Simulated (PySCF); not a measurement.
Gas-phase reaction: 2 GaCl₂ + GaF₃ = 3 GaF + 2 Cl₂

Computed with PySCF (xtb for GFN2) and rigid-rotor harmonic-oscillator thermochemistry at 1 bar. † marks an energy on the PBE0/def2-TZVP geometry and frequencies; other levels use their own. MP2 freezes the core. Open shells (unrestricted): GaCl₂ (multiplicity 2); the rest are closed-shell singlets. GFN2 has no spin-polarisation term. Ga: all electrons, no relativistic terms. GaCl₂: computed as isolated molecules; such fragments, hydroxides, amides, oligomers or adducts are transient or little studied in the gas. MP2 isn't extrapolated to the basis-set limit.

```tsv
level	ΔH°(298 K), kJ
GFN2-xTB	(withheld)
HF/def2-TZVP†	(withheld)
M06-2X/def2-TZVP†	568
MP2/def2-SVP†	660
PBE/def2-SVP	(withheld)
PBE0/def2-QZVP†	513
LDA/def2-TZVP†	504
```

Question: What belongs in the gaps?

Answer: 
- GFN2-xTB, ΔH°(298 K), kJ: 181
- HF/def2-TZVP†, ΔH°(298 K), kJ: 636
- PBE/def2-SVP, ΔH°(298 K), kJ: 518
